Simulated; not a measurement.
# Screening in BaNaLaWO6 (F-43m)

How strongly does BaNaLaWO6 (F-43m) screen? Routes: perturbation theory, a sum over states and the RPA step of G0W0.

Calculated with an electronic-structure code; linear response on PBE, plane waves, PAW.

Most raw output is cut from this account.

## 1. The structure

The structure is cubic, space group F-43m (No. 216). Conventional cell: a = 8.647 Å, b = 8.647 Å, c = 8.647 Å, α = 90.00°, β = 90.00°, γ = 90.00°. Na has 12 O at 3.07 Å nearest. Ba has 12 O at 3.07 Å nearest. Nearest to La lie 6 O at 2.38 Å. W has 6 O at 1.94 Å nearest. Nearest to O lie 1 W at 1.94 Å and 1 La at 2.38 Å and 2 Ba at 3.07 Å and 2 Na at 3.07 Å. Farther neighbours and most contacts between anions are not listed.

As a file:

```cif
data_structure
_symmetry_space_group_name_H-M 'F-43m'
_symmetry_Int_Tables_number 216
_cell_length_a 8.6475
_cell_length_b 8.6475
_cell_length_c 8.6475
_cell_angle_alpha 90.000
_cell_angle_beta 90.000
_cell_angle_gamma 90.000
_cell_volume 646.65
loop_
_atom_site_label
_atom_site_type_symbol
_atom_site_symmetry_multiplicity
_atom_site_Wyckoff_symbol
_atom_site_fract_x
_atom_site_fract_y
_atom_site_fract_z
_atom_site_occupancy
Na1 Na 4 c 0.25000 0.25000 0.25000 1
Ba1 Ba 4 d 0.25000 0.25000 0.75000 1
La1 La 4 a 0.00000 0.00000 0.00000 1
W1 W 4 b 0.50000 0.00000 0.00000 1
O1 O 24 f 0.27552 0.00000 0.00000 1
```

The cell is the Materials Project's (PBE, PBE+U or r2SCAN) relaxed one; the ions were relaxed with PBE or PBE+U in the database cell. Spin-orbit coupling is left out unless a step names it.

## 2. Response to a homogeneous field

ε∞ sets how strongly the crystal screens. Perturbation theory gives it with local fields and without a sum over empty bands.

This step: dielectric response by perturbation theory, PBE, plane waves, PAW; PAW set soft_1.

Contents of input.yaml:

```yaml
crystal:
  lattice:
    - [0.0, 4.32373871, 4.32373871]
    - [4.32373871, 0.0, 4.32373871]
    - [4.32373871, 4.32373871, 0.0]
  atoms:
    - { symbol: Na, position: [0.75, 0.75, 0.75] }
    - { symbol: Ba, position: [0.25, 0.25, 0.25] }
    - { symbol: La, position: [0.0, 0.0, 0.0] }
    - { symbol: W, position: [0.5, 0.5, 0.5] }
    - { symbol: O, position: [0.7244845028, 0.2755154972, 0.2755154972] }
    - { symbol: O, position: [0.2755154972, 0.7244845028, 0.7244845028] }
    - { symbol: O, position: [0.7244845028, 0.7244845028, 0.2755154972] }
    - { symbol: O, position: [0.2755154972, 0.2755154972, 0.7244845028] }
    - { symbol: O, position: [0.2755154972, 0.7244845028, 0.2755154972] }
    - { symbol: O, position: [0.7244845028, 0.2755154972, 0.7244845028] }
kpoints:
  mp_grid: { grid: [4, 4, 4] }
hamiltonian:
  xc: pbe
  pseudopotentials: { kind: paw, paw: { folder: soft_1 } }
scf:
  occupations: { method: fixed }
dielectric: {}
```

On the command line:

```sh
dft run input.yaml --threads 2 --pin off --max-ram 92160MiB --backend cuda --events-out ev --progress --plain --runs-dir out --devices 1 --max-vram 13GiB
```

Elapsed: 43 s, on 1 × NVIDIA H100 80GB HBM3 (shared by 6 runs) with 2 threads of AMD EPYC 7R13 (Zen 3), shared host; peak memory 1.7 GiB; 59 s of CPU time.

This step gave:

```
stated error of ε∞ : 0.022
```

One over ε∞ averages 0.22, near the quarter of exact exchange in PBE0.

High-frequency dielectric tensor:

```
4.59 0.00 0.00
0.00 4.59 0.00
0.00 0.00 4.59
```

Born effective charge (e), principal values of the symmetric part by kind of site:

```csv
atom,atoms with these values,low,middle,high,mean
Na1,1,1.22,1.22,1.22,1.22
Ba2,1,2.74,2.74,2.74,2.74
La3,1,5.28,5.28,5.28,5.28
W4,1,8.15,8.15,8.15,8.15
O5,6,-5.49,-1.83,-1.37,-2.90
```

In full for O5:

```
-5.49  0.00  0.00
 0.00 -1.60 -0.23
 0.00 -0.23 -1.60
```

## 3. Independent-particle spectrum

The independent-particle spectrum shows where the oscillator strength lies, before excitons and local fields.

This step: independent-particle optics on PBE, plane waves, PAW; PAW set soft_1.

Changes to input.yaml since step 2:

```diff
@@ -17,3 +17,3 @@
 kpoints:
-  mp_grid: { grid: [4, 4, 4] }
+  mp_grid: { grid: [6, 6, 6] }
 hamiltonian:
@@ -23,2 +23,4 @@
   occupations: { method: fixed }
-dielectric: {}
+  n_extra_bands: 110
+output:
+  optics: { e_range: [0, 25], de: 0.1, sigma: 0.2 }
```

Run time: 29 s. Hardware: 1 × NVIDIA H100 80GB HBM3 (shared by 6 runs) with 2 threads; peak memory 2.2 GiB; 39 s of CPU time.

This step gave:

* ε∞ without local fields (xx, yy, zz): 4.985, 4.985, 4.985
* electrons in the f-sum (xx, yy, zz): 58.33, 58.33, 58.33
* bands in the explicit sum (the static value is completed to all bands): 150

The sum gives ε∞ = 4.99 without local fields.

The ε₂, xx=yy=zz has structure finer than the step of the table below, so its rows give means over 1 eV, whole bins alone (the curve runs from 0 to 25 eV). Peaks (eV: height): 4.3: 8.78, 6.5: 4.86, 9.1: 4.36, 17.4: 3.61, 19.0: 3.36.

Independent particles, no local fields, Gaussian width 0.2 eV. Table of ε₂, xx=yy=zz by photon energy; means over each step:

| photon energy (eV) | ε₂, xx=yy=zz |
| --- | --- |
| 2 | 4.1e-4 |
| 3 | 0.465 |
| 4 | 6.08 |
| 5 | 3.72 |
| 6 | 3.34 |
| 7 | 3.97 |
| 8 | 3.84 |
| 9 | 4.13 |
| 10 | 3.22 |
| 11 | 1.82 |
| 12 | 1.13 |
| 13 | 0.908 |
| 14 | 0.996 |
| 15 | 1.19 |
| 16 | 1.28 |
| 17 | 2.72 |
| 18 | 1.86 |
| 19 | 2.77 |
| 20 | 1.58 |
| 21 | 0.995 |
| 22 | 0.901 |
| 23 | 0.754 |
| 24 | 0.863 |

The loss function, xx=yy=zz has structure finer than the step of the table below, so its rows give means over 0.5 eV, whole bins alone (the curve runs from 0 to 25 eV). Peaks (eV: height): 12.00: 0.948, 18.00: 0.708, 23.00: 1.37, 24.60: 1.16.

Independent particles, no local fields, Gaussian width 0.2 eV. Loss function, xx=yy=zz against photon energy; means over each step:

| photon energy (eV) | loss function, xx=yy=zz |
| --- | --- |
| 2.0 | 0 |
| 2.5 | 3.1e-4 |
| 3.0 | 0.00577 |
| 3.5 | 0.0215 |
| 4.0 | 0.0573 |
| 4.5 | 0.131 |
| 5.0 | 0.233 |
| 5.5 | 0.147 |
| 6.0 | 0.135 |
| 6.5 | 0.140 |
| 7.0 | 0.199 |
| 7.5 | 0.201 |
| 8.0 | 0.182 |
| 8.5 | 0.213 |
| 9.0 | 0.215 |
| 9.5 | 0.243 |
| 10.0 | 0.302 |
| 10.5 | 0.436 |
| 11.0 | 0.566 |
| 11.5 | 0.654 |
| 12.0 | 0.875 |
| 12.5 | 0.714 |
| 13.0 | 0.660 |
| 13.5 | 0.445 |
| 14.0 | 0.345 |
| 14.5 | 0.361 |
| 15.0 | 0.350 |
| 15.5 | 0.327 |
| 16.0 | 0.257 |
| 16.5 | 0.223 |
| 17.0 | 0.226 |
| 17.5 | 0.307 |
| 18.0 | 0.597 |
| 18.5 | 0.357 |
| 19.0 | 0.297 |
| 19.5 | 0.415 |
| 20.0 | 0.612 |
| 20.5 | 0.728 |
| 21.0 | 0.997 |
| 21.5 | 1.15 |
| 22.0 | 1.08 |
| 22.5 | 1.12 |
| 23.0 | 1.31 |
| 23.5 | 1.10 |
| 24.0 | 0.989 |
| 24.5 | 1.12 |

Independent particles, no local fields, Gaussian width 0.2 eV. ε₁, xx=yy=zz against photon energy:

```csv
photon energy (eV),"ε₁, xx=yy=zz"
0,4.95
1,5.07
2,5.54
3,7.20
4,8.52
5,1.71
6,3.47
7,2.07
8,2.52
9,1.36
10,-0.539
11,-0.0899
12,0.268
13,0.713
14,1.39
15,1.43
16,1.80
17,2.42
18,0.221
19,0.472
20,-0.471
21,-0.259
22,0.103
23,0.165
24,0.340
25,0.0926
```

## 4. RPA screening from the G0W0 run

G0W0 replaces the xc potential by the self-energy, built once from these orbitals. Only a window of levels is corrected, while the sums run over the empty bands that the input names. This step takes PAW set soft_1 files.

This step: G0W0 on PBE, plane waves, PAW; PAW set soft_1.

Changes to input.yaml since step 3:

```diff
@@ -17,3 +17,3 @@
 kpoints:
-  mp_grid: { grid: [6, 6, 6] }
+  mp_grid: { grid: [4, 4, 4] }
 hamiltonian:
@@ -23,4 +23,7 @@
   occupations: { method: fixed }
-  n_extra_bands: 110
-output:
-  optics: { e_range: [0, 25], de: 0.1, sigma: 0.2 }
+gw:
+  n_empty_bands: 886
+  ecut_chi: 180.0
+  qp_bands: [v3, c3]
+  qp_kpoints: band_edges
+  screening: { model: contour_deformation }
```

It took 83 s on 1 × NVIDIA H100 80GB HBM3 (shared by 6 runs) with 2 threads; peak memory 2.9 GiB.

This step gave:

```yaml
bands_summed: 926
rpa_eps_infinity_on_this_mesh_eigenvalues: 4.374, 4.374, 4.374
plane_waves_in_the_screening_matrix: 893
g0w0_gap_on_the_mesh: 3.744 eV
k_of_the_valence_top: 0, 0, 0
k_of_the_conduction_bottom: 0, -0.5, -0.5
starting_gap_on_the_mesh: 2.524 eV
least_direct_g0w0_gap_on_the_computed_points: 3.771 eV
```

The gap on the mesh goes from 2.52 eV to 3.74 eV, a correction of +1.22 eV. Between the two edge states, bare exchange in place of the xc potential would open the gap by 10.02 eV, and correlation takes back 8.80 eV.

Mean over the mesh in bins of 0.25 1/Å. The static inverse dielectric function, diagonal by length of q+G:

length of q+G (Å⁻¹), static inverse dielectric function, diagonal and a bar from the least value:
```
     0.34      0.258 
     0.57      0.301 ##
     0.77      0.348 ####
     1.01      0.411 ######
     1.27      0.482 #########
     1.51      0.546 ############
     1.75      0.607 ##############
     2.00      0.660 #################
     2.25      0.705 ###################
     2.49      0.746 ####################
     2.75      0.783 ######################
     2.99      0.812 #######################
     3.24      0.838 ########################
     3.51      0.860 #########################
     3.75      0.877 ##########################
     3.99      0.892 ##########################
     4.25      0.906 ###########################
     4.50      0.918 ###########################
     4.75      0.929 ############################
     5.00      0.938 ############################
     5.25      0.947 #############################
     5.50      0.955 #############################
     5.75      0.962 #############################
     6.00      0.968 #############################
     6.24      0.973 ##############################
     6.50      0.977 ##############################
     6.75      0.981 ##############################
```

## 5. The values together

Times are wall times on 1 × NVIDIA H100 80GB HBM3 (shared by 6 runs) with 2 threads of AMD EPYC 7R13 (Zen 3), shared host, good to a factor of about two.

```csv
method,mesh,"ε∞, low",middle,high,mean,time
perturbation theory (local fields and xc kernel),4×4×4 (response on 64 points),4.59,4.59,4.59,4.59,43 s
sum over states (no local fields),6×6×6,4.99,4.99,4.99,4.99,29 s
"RPA with local fields, on the GW mesh",4×4×4,4.37,4.37,4.37,4.37,83 s
```

## 6. Outcome

```yaml
perturbation_theory_local_fields_and_xc_kernel: 4.59, 4.59, 4.59
sum_over_states_no_local_fields: 4.99, 4.99, 4.99
rpa_with_local_fields_on_the_gw_mesh: 4.37, 4.37, 4.37
```

In words: Mean Born effective charge: Na1 1.22, Ba2 2.74, La3 5.28, W4 8.15, O5 -2.90 e. The most distinct maxima of the ε₂, xx=yy=zz lie at 4.3, 6.5, 9.1, 17.4 and 19.0 eV, the highest at 4.3 eV. Distinct peaks of the loss function, xx=yy=zz stand at 12.0, 18.0, 23.0 and 24.6 eV; the one at 23 eV is strongest. The sum without local fields gives 4.99 in the mean against 4.59 by perturbation theory; local fields lower ε∞ and the xc kernel gives part of it back, though the sum also carries the error of its own mesh. The RPA values on the 4×4×4 mesh average 0.95 times those of perturbation theory (means 4.37 and 4.59). Without the xc kernel RPA should lie a little lower, as the mean does. PBE usually puts the gap too low, which tends to raise ε∞. Ions are clamped, so the lattice part of the static constant is not in these numbers.

[Paths, hosts, dates, memory and timing lines, banners, echoed tables and standing remarks are left out of the program output.]

[Logs are printed without paths, hosts, clocks, repeated set-up lines and the standing remarks that a program may print on its own settings, such as how far it seeks lower states.]

[Runs of the session that timed out or met a known fault of the program may be left out.]

[Cells called generated may have been cut or substituted from an entry of the Crystallography Open Database or the Materials Project.]

[Hosts, paths, dates, database ids (printed as entryN), source tags and the programs' standing remarks are cut or masked in the printed files.]
